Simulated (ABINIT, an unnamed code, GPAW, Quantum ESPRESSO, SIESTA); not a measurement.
# One structure in several programs: Na3Ca (P1, 4 atoms in the cell)

Self-consistent single point.

```xyz
4
Lattice="5.3546 0.0000 0.0000 0.0000 5.3546 0.0000 0.0000 0.0000 5.3546" Properties=species:S:1:pos:R:3 pbc="T T T"
Na     0.0242     2.6640     2.6739
Na     2.6740     0.0225     2.7007
Na     2.6593     2.6595    -0.0298
Ca    -0.0028     0.0086     0.0098
```

Shared settings, as the unnamed code writes them: kpoints.mp_grid.grid = 4 4 4; scf.occupations.method = gaussian; scf.occupations.width = 0.272 eV. Potentials and cutoffs stand in the table.

| code | model | pressure (GPa) | largest force (eV/Å) | cutoff |
|---|---|---|---|---|
| SIESTA | GGA PBEsol, numerical atomic orbitals TZP, PseudoDojo PBEsol standard norm-conserving potentials (rewritten from UPF to PSML) | 0.42 | 0.080 | grid 400 Ry |
| unnamed code | PBEsol, PAW files made with PBE | -0.23 | 0.047 | default |
| GPAW | PBEsol, GPAW PAW datasets PBEsol (made by gpaw-setup) | -0.21 | 0.048 | 850 eV |
| ABINIT | PBEsol, norm-conserving pseudopotentials (PseudoDojo nc-sr-04 PBEsol standard) | -0.22 | 0.054 | 44 Ha |
| Quantum ESPRESSO | PBEsol, SSSP 1.1.2 precision (PBE) pseudopotentials | -0.27 | 0.048 | 75 Ry |

Size of the force on each atom (eV/Å): Sizes of forces hide their directions.

```csv
code,Na1,Na2,Na3,Ca4
SIESTA,0.067,0.070,0.080,0.056
unnamed code,0.035,0.037,0.047,0.038
GPAW,0.035,0.037,0.048,0.038
ABINIT,0.043,0.047,0.054,0.038
Quantum ESPRESSO,0.035,0.038,0.048,0.038
```

The spread over the programs that give each value: pressure within 0.69 GPa; largest force within 0.033 eV/Å.

SIESTA uses small atom-centred bases, whose incompleteness enters pressures, forces and empty levels differently from a plane-wave cutoff. The unnamed code's pressure is given at a fixed set of plane waves, as the other plane-wave codes print theirs.

The starting cell comes from a database of computed structures (which also holds hypothetical and non-ambient phases and stackings), without a prior relaxation at this level. Its atoms were displaced at random from the sites of space group no. 221.

Left out of this page: CP2K (unsound by tests on forces, stress, charge or solver warnings); Elk and FLEUR (not drawn, or without a comparable value).

Keys are those of the unnamed code.
